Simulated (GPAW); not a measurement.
# Collinear magnetic orders of Co2 on Ru4 0001 with GPAW

Does Co2 on Ru4 0001 prefer parallel or opposed moments, or none?

Main program and level: GPAW 26.7.0; PBE; plane waves with GPAW's PAW setups, scalar-relativistic.

This is a report of a sequence of runs, with most program output left out.

## Step 1: Set-up

The cell holds 6 atoms: 4 Ru and 2 Co. Cell: a = 2.706 Å, b = 2.706 Å, c = 22.132 Å, α = 90.0°, β = 90.0°, γ = 120.0°. ideal sites on the substrate's mesh, layer spacings from atomic volumes, unrelaxed, 12 A of vacuum. Vacuum lies along c.

As a file:

```
Ru Co
1.0
     2.70600    0.00000    0.00000
    -1.35300    2.34347    0.00000
     0.00000    0.00000   22.13180
Ru Co
4 2
Cartesian
  0.0000 0.0000 6.0000
  0.0000 1.5623 8.1446
  0.0000 0.0000 10.2893
  0.0000 1.5623 12.4339
  0.0000 0.0000 14.3814
  0.0000 1.5623 16.1318
```

## Step 2: Start 1: ferro ++

The parallel start comes first: it fits the smallest cell, keeps the most symmetry and shows whether parallel moments form.

Contents of order1.py:

```python
import json
import numpy as np
from ase import Atoms
from ase.parallel import paropen, parprint
from gpaw import GPAW

atoms = Atoms(['Ru', 'Ru', 'Ru', 'Ru', 'Co', 'Co'],
    cell=[[2.706, 0.0, 0.0],
         [-1.353, 2.343465, 0.0],
         [0.0, 0.0, 22.1318]],
    scaled_positions=[[0.0, 0.0, 0.271103],
         [0.333333, 0.666667, 0.368006],
         [0.0, 0.0, 0.464908],
         [0.333333, 0.666667, 0.561811],
         [0.0, 0.0, 0.649807],
         [0.333333, 0.666667, 0.728897]],
    pbc=True,
    magmoms=[0.0, 0.0, 0.0, 0.0, 1.8, 1.8])
atoms.calc = GPAW(mode={'name': 'pw', 'ecut': 450},
    xc='PBE',
    kpts={'size': (18, 18, 1), 'gamma': True},
    occupations={'name': 'fermi-dirac', 'width': 0.05},
    convergence={'density': 1e-05, 'energy': 1e-05},
    maxiter=250,
    mixer={'name': 'pulay', 'beta': 0.03, 'nmaxold': 8, 'weight': 100},
    symmetry={'tolerance': 1e-4},
    txt='order1.txt')
e = atoms.get_potential_energy(force_consistent=True)
res = {'free_energy': e, 'energy_sigma0': atoms.get_potential_energy(), 'fermi_energy': atoms.calc.get_fermi_level()}
res['moments'] = atoms.get_magnetic_moments().tolist()
res['total'] = atoms.get_magnetic_moment()
parprint('site moments (muB):', np.round(res['moments'], 3))
parprint(f"total moment: {res['total']:.3f} muB")
parprint(f'free energy: {e:.6f} eV')
atoms.calc.write('order1.gpw')
with paropen('results.json', 'w') as f:
    json.dump(res, f)
```

On the command line:

```console
$ OMP_NUM_THREADS=1 mpirun -n 4 gpaw python order1.py > order1.log
```

Wall time 3.2 min (4 MPI ranks of Arm Neoverse V2, shared host); peak memory 1.1 GiB; 13 min of CPU time.

Spin moment in the augmentation sphere by atom:

| atom | spin moment in the augmentation sphere (μB) |
| --- | --- |
| Ru1 | -0.01 |
| Ru2 | 0.03 |
| Ru3 | -0.05 |
| Ru4 | -0.06 |
| Co5 | 1.47 |
| Co6 | 1.83 |

This step gave:

- magnetization: 3.139 μB
- final state: ferromagnetic

After 48 cycles the largest moment stands at 1.83 μB.

## Step 3: Order 2, typed as antiferro +-

Reversing part of the moments tests the sign of the couplings between them.

order2.py is the script of step 2 with these lines changed:

```diff
@@ -17,3 +17,3 @@
     pbc=True,
-    magmoms=[0.0, 0.0, 0.0, 0.0, 1.8, 1.8])
+    magmoms=[0.0, 0.0, 0.0, 0.0, 1.8, -1.8])
 atoms.calc = GPAW(mode={'name': 'pw', 'ecut': 450},
@@ -26,3 +26,3 @@
     symmetry={'tolerance': 1e-4},
-    txt='order1.txt')
+    txt='order2.txt')
 e = atoms.get_potential_energy(force_consistent=True)
@@ -34,3 +34,3 @@
 parprint(f'free energy: {e:.6f} eV')
-atoms.calc.write('order1.gpw')
+atoms.calc.write('order2.gpw')
 with paropen('results.json', 'w') as f:
```

On the command line:

```console
$ OMP_NUM_THREADS=1 mpirun -n 4 gpaw python order2.py > order2.log
```

Elapsed: 19 min, on 4 MPI ranks; peak memory 1.1 GiB.

The run stopped without converging, so none of its numbers is a property of the system.

A smaller mixing step or another start is the usual next try.

## Step 4: Run 3 (no spin polarisation)

A run without seeds gives the energy of the state without moments.

nospin.py is the script of step 3 with these lines changed:

```diff
@@ -16,4 +16,3 @@
          [0.333333, 0.666667, 0.728897]],
-    pbc=True,
-    magmoms=[0.0, 0.0, 0.0, 0.0, 1.8, -1.8])
+    pbc=True)
 atoms.calc = GPAW(mode={'name': 'pw', 'ecut': 450},
@@ -26,11 +25,7 @@
     symmetry={'tolerance': 1e-4},
-    txt='order2.txt')
+    txt='nospin.txt')
 e = atoms.get_potential_energy(force_consistent=True)
 res = {'free_energy': e, 'energy_sigma0': atoms.get_potential_energy(), 'fermi_energy': atoms.calc.get_fermi_level()}
-res['moments'] = atoms.get_magnetic_moments().tolist()
-res['total'] = atoms.get_magnetic_moment()
-parprint('site moments (muB):', np.round(res['moments'], 3))
-parprint(f"total moment: {res['total']:.3f} muB")
 parprint(f'free energy: {e:.6f} eV')
-atoms.calc.write('order2.gpw')
+atoms.calc.write('nospin.gpw')
 with paropen('results.json', 'w') as f:
```

On the command line:

```console
$ OMP_NUM_THREADS=1 mpirun -n 4 gpaw python nospin.py > nospin.log
```

Wall time 91 s (4 MPI ranks); peak memory 0.9 GiB; 6.1 min of CPU time.

Read from the output:

```yaml
final_state: non-magnetic (no spin polarisation)
```

It lies 289 meV a seeded atom over the first start.

## Step 5: Energies of the orders

These are free energies at a smearing of 0.05 eV, so its entropy term is in the differences. They are divided by the number of seeded atoms, so that cells of unlike size compare.

Orders:

| start | final state | typed order kept | energy over the lowest (meV a seeded atom) | largest site moment (μB) | net moment (μB a primitive cell) | mesh matched | CPU time (s) |
| --- | --- | --- | --- | --- | --- | --- | --- |
| ferro ++ | ferromagnetic | yes | 0 | 1.833 | 3.139 | yes | 775.1 |
| no spin polarisation | non-magnetic | - | 289.2 | 0 | 0 | yes | 364.3 |

## Step 6: Outcome

```
lower run                          : with moments
largest site moment                : 1.83 μB
next state                         : non-magnetic, 289 meV a seeded atom higher
energy gained by spin polarisation : 289 meV a seeded atom
```

No opposed order could be compared. The parallel start holds moments up to 1.83 μB. 1 start gave no converged result and is missing from the ranking; a lower order may hide there. No antiferromagnetic order was obtained, so the session says nothing on how the moments order.

[Logs and program files are shortened in this print: banners, set-up blocks, solver, clock and traceback lines can be left out without a mark of their own.]

[Logs are printed without paths, hosts, clocks, repeated set-up lines and the standing remarks that a program may print on its own settings, such as how far it seeks lower states.]

[Hosts, paths, dates, database ids (printed as entryN), source tags and the programs' standing remarks are cut or masked in the printed files.]

[Where a cell is said to come from a database of computed structures, the database is the Materials Project.]
